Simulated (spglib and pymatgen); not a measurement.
```cif
data_Li12Zn4
_chemical_formula_sum 'Li12 Zn4'
_space_group_name_H-M_alt 'Fm-3m'
_space_group_IT_number 225
_space_group_name_Hall '-F 4 2 3'
_cell_length_a 6.34372
_cell_length_b 6.34372
_cell_length_c 6.34372
_cell_angle_alpha 90.000
_cell_angle_beta 90.000
_cell_angle_gamma 90.000
loop_
_atom_site_label
_atom_site_type_symbol
_atom_site_symmetry_multiplicity
_atom_site_Wyckoff_symbol
_atom_site_fract_x
_atom_site_fract_y
_atom_site_fract_z
_atom_site_occupancy
Li1 Li 8 c 0.25000 0.25000 0.25000 1
Li2 Li 4 b 0.50000 0.50000 0.50000 1
Zn1 Zn 4 a 0.00000 0.00000 0.00000 1
```

Do the factor-group analysis of the Γ-point phonons.

Point group m-3m, 4 atoms in the primitive cell, 12 modes. Γ = T2g + 3T1u. Acoustic: T1u. IR active: 2T1u. Raman active: T2g. Silent: none. (Labels as in phonopy's character tables, standard setting.)

The structure is the DFT-relaxed one (GGA, GGA+U or r2SCAN) of Materials Project entry mp-976412. Analysis: spglib and pymatgen, 0.01 Å.
